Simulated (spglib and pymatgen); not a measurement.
# EuPSe₃: one structure

Space group P2₁/c (No. 14); a = 6.992 Å, b = 7.803 Å, c = 11.823 Å, α = γ = 90.00°, β = 124.57°

| atom | site | symmetry | x | y | z |
|---|---|---|---|---|---|
| Eu | 4e | 1 | 0.2864 | 0.3873 | 0.2483 |
| P | 4e | 1 | 0.6258 | 0.3950 | 0.0639 |
| Se | 4e | 1 | 0.1245 | 0.0059 | 0.2342 |
| Se | 4e | 1 | 0.2227 | 0.6968 | 0.0448 |
| Se | 4e | 1 | 0.3993 | 0.1954 | 0.0571 |

Compute the powder pattern for Cu Kα radiation (λ = 1.54184 Å).

Simulated powder pattern, Cu Kα, λ = 1.54184 Å (kinematic, ideal powder, no thermal factors, no anomalous dispersion; the 30 strongest lines at most, above 1 %, up to 2θ = 90°):

| 2θ (°) | d (Å) | I/Imax (%) | hkl |
|---|---|---|---|
| 17.03 | 5.206 | 25 | (-1 1 1) |
| 18.23 | 4.868 | 25 | (002) |
| 19.16 | 4.633 | 21 | (110) |
| 19.51 | 4.550 | 45 | (-1 1 2) |
| 24.58 | 3.621 | 63 | (021) |
| 27.62 | 3.230 | 22 | (120) |
| 29.23 | 3.055 | 53 | (-2 1 1) |
| 29.34 | 3.044 | 100 | (022) |
| 29.71 | 3.007 | 67 | (-2 1 3) |
| 30.02 | 2.977 | 26 | (102) |
| 31.07 | 2.879 | 40 | (200) |
| 31.85 | 2.810 | 34 | (121) |
| 31.96 | 2.800 | 47 | (-2 0 4) |
| 32.19 | 2.781 | 77 | (112) |
| 32.29 | 2.773 | 23 | (-1 2 3) |
| 32.84 | 2.728 | 48 | (-1 1 4) |
| 33.17 | 2.701 | 27 | (210) |
| 34.01 | 2.636 | 41 | (-2 1 4) |
| 35.51 | 2.528 | 53 | (-2 2 1) |
| 35.90 | 2.501 | 26 | (-2 2 3) |
| 36.00 | 2.495 | 60 | (023) |
| 36.87 | 2.438 | 54 | (-1 3 1) |
| 36.93 | 2.434 | 51 | (004) |
| 37.96 | 2.370 | 23 | (130) |
| 38.15 | 2.359 | 26 | (-1 3 2) |
| 44.16 | 2.051 | 24 | (-3 1 1) |
| 45.15 | 2.008 | 25 | (-3 1 5) |
| 53.76 | 1.705 | 24 | (-4 1 4) |
| 63.93 | 1.456 | 20 | (151) |
| 64.19 | 1.451 | 23 | (-1 5 3) |

Structure: Materials Project mp-20742, relaxed with DFT. (spglib and pymatgen; tolerance 0.01 Å.)
